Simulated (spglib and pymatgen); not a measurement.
Space group Pm-3m (No. 221); a = b = c = 4.1281 Å, α = β = γ = 90.00°

```json
[
 {"atom": "Ho", "site": "1b", "symmetry": "m-3m", "x": "0.5000", "y": "0.5000", "z": "0.5000"},
 {"atom": "Ru", "site": "3d", "symmetry": "4/mm.m", "x": "0.0000", "y": "0.0000", "z": "0.5000"},
 {"atom": "C", "site": "1a", "symmetry": "m-3m", "x": "0.0000", "y": "0.0000", "z": "0.0000"}
]
```

Do the factor-group analysis of the Γ-point phonons.

Point group m-3m, 5 atoms in the primitive cell, 15 modes. Γ = 4T1u + T2u. Acoustic: T1u. IR active: 3T1u. Raman active: none. Silent: T2u. (Labels as in phonopy's character tables, standard setting.)

State what symmetry allows for the dielectric, piezoelectric and elastic tensors.


```
Item                                                                                   Result
------------------------  -------------------------------------------------------------------
Point group                                                                              m-3m
Centre of inversion                                                                       yes
Chiral (Sohncke) group                                                                     no
Spontaneous polarisation                                                            forbidden
Dielectric tensor                                       1 independent; non-zero ε11, ε22, ε33
Piezoelectric tensor                                                                 all zero
Elastic tensor            3 independent; non-zero C11, C12, C13, C22, C23, C33, C44, C55, C66
```

(Cartesian frame: a along x, b in the xy plane; Voigt indices.)

The structure is the DFT-relaxed one (GGA, GGA+U or r2SCAN) of Materials Project entry mp-1206820. By spglib and pymatgen, symprec 0.01 Å.
